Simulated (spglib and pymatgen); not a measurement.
## Er5Pt4: one structure

This cell was written in a non-standard basis with a shifted origin.

```yaml
crystal:
  lattice:
    - [-2.16606, 4.33873, -5.59457]
    - [-5.86262, 2.29434, 4.04916]
    - [15.92217, 4.15920, 6.85894]
  atoms:
    - { symbol: Er, position: [0.37031, 0.19138, 0.57030] }
    - { symbol: Er, position: [0.77934, 0.40749, 0.94294] }
    - { symbol: Er, position: [0.93803, 0.41913, 0.78591] }
    - { symbol: Er, position: [0.06813, 0.19138, 0.07030] }
    - { symbol: Er, position: [0.27934, 0.88539, 0.94294] }
    - { symbol: Er, position: [0.43803, 0.55969, 0.78591] }
    - { symbol: Er, position: [0.56813, 0.35622, 0.07030] }
    - { symbol: Er, position: [0.11559, 0.93666, 0.31558] }
    - { symbol: Er, position: [0.93163, 0.41913, 0.28591] }
    - { symbol: Er, position: [0.61559, 0.10150, 0.31558] }
    - { symbol: Er, position: [0.90438, 0.88539, 0.44294] }
    - { symbol: Er, position: [0.74569, 0.87375, 0.59997] }
    - { symbol: Er, position: [0.40438, 0.40749, 0.44294] }
    - { symbol: Er, position: [0.25209, 0.73319, 0.09997] }
    - { symbol: Er, position: [0.43163, 0.55969, 0.28591] }
    - { symbol: Er, position: [0.87031, 0.35622, 0.57030] }
    - { symbol: Er, position: [0.81341, 0.93666, 0.81558] }
    - { symbol: Er, position: [0.24569, 0.73319, 0.59997] }
    - { symbol: Er, position: [0.75209, 0.87375, 0.09997] }
    - { symbol: Er, position: [0.31341, 0.10150, 0.81558] }
    - { symbol: Pt, position: [0.53885, 0.00745, 0.44294] }
    - { symbol: Pt, position: [0.14487, 0.28543, 0.94294] }
    - { symbol: Pt, position: [0.61376, 0.57257, 0.65217] }
    - { symbol: Pt, position: [0.69530, 0.72031, 0.23371] }
    - { symbol: Pt, position: [0.26724, 0.75334, 0.44294] }
    - { symbol: Pt, position: [0.76724, 0.53954, 0.44294] }
    - { symbol: Pt, position: [0.91648, 0.75334, 0.94294] }
    - { symbol: Pt, position: [0.11376, 0.13877, 0.65217] }
    - { symbol: Pt, position: [0.98842, 0.57257, 0.15217] }
    - { symbol: Pt, position: [0.48842, 0.13877, 0.15217] }
    - { symbol: Pt, position: [0.19530, 0.15411, 0.23371] }
    - { symbol: Pt, position: [0.06996, 0.72031, 0.73371] }
    - { symbol: Pt, position: [0.64487, 0.00745, 0.94294] }
    - { symbol: Pt, position: [0.41648, 0.53954, 0.94294] }
    - { symbol: Pt, position: [0.56996, 0.15411, 0.73371] }
    - { symbol: Pt, position: [0.03885, 0.28543, 0.44294] }
```

**Question.** Reduce this cell to its standard setting and name the space group.

**Answer.** Orthorhombic, point group mmm, Pearson symbol oP36; the primitive cell holds 36 atoms. Sites, in one of the equivalent choices of origin:

Space group Pnma (No. 62); a = 7.404 Å, b = 14.388 Å, c = 7.485 Å, α = 90.00°, β = 90.00°, γ = 90.00°

| atom | site | symmetry | x | y | z |
|---|---|---|---|---|---|
| Er | 8d | 1 | 0.1511 | 0.6226 | 0.3324 |
| Er | 8d | 1 | 0.0032 | 0.0930 | 0.1797 |
| Er | 4c | .m. | 0.1875 | 0.2500 | 0.4889 |
| Pt | 8d | 1 | 0.1873 | 0.0408 | 0.5331 |
| Pt | 4c | .m. | 0.0530 | 0.2500 | 0.8890 |
| Pt | 4c | .m. | 0.3246 | 0.2500 | 0.1431 |

Structure: Materials Project mp-1195885, relaxed with DFT. Analysis: spglib and pymatgen, 0.01 Å.
